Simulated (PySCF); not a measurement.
Gas-phase reaction: Ga(OH)3 + 3 H + F ⇌ GaF + 3 H2O

Energies from PySCF, thermal terms from the rigid-rotor harmonic-oscillator model, ideal gas at 1 bar. † marks an energy on the PBE0/def2-TZVP geometry and frequencies; other levels use their own. MP2 and CCSD(T) freeze the core. 6-31G* has spherical d functions here. Open shells (unrestricted): H (multiplicity 2), F (multiplicity 2, electronic degeneracy 6); the rest are closed-shell singlets. Spin-orbit splitting is ignored; it lowers the true energy and changes the entropy of F. B3LYP is the form with VWN-RPA correlation. Ga: all electrons, no relativistic terms. Ga(OH)3: computed as isolated molecules; such fragments, hydroxides, amides, oligomers or adducts are transient or little studied in the gas. MP2 isn't extrapolated to the basis-set limit; its ΔH°(298 K) is -811.6 kJ in def2-SVP and -884.9 kJ in def2-TZVPP. CCSD(T) isn't extrapolated to the basis-set limit; its ΔH°(298 K) is -847.6 kJ in def2-SVP and -907.9 kJ in def2-TZVPP. The harmonic model lacks anharmonicity and excited electronic states, which grow with temperature; levels with a mode under 35 cm⁻¹ are left out.

```
level                ΔE electronic, kJ  ΔH°(298 K), kJ  ΔS°(298 K), J/K  ΔG°(2000 K), kJ
-------------------  -----------------  --------------  ---------------  ---------------
B3LYP/6-31G*                      -972            -912              -28             -741
B3LYP/def2-TZVP†                 -1015            -954              -27             -787
CCSD(T)/def2-TZVPP†               -969            -908              -27             -741
HF/6-31G*                         -690            -623              -24             -461
MP2/def2-SVP†                     -872            -812              -27             -645
PBE0/def2-QZVP†                   -983            -922              -27             -755
PBE0/def2-SVP†                    -926            -865              -27             -698
ωB97M-V/def2-TZVP†                -989            -928              -27             -761
```
ΔH° is lowest at B3LYP/def2-TZVP† and highest at HF/6-31G*. No reference value is set beside these.
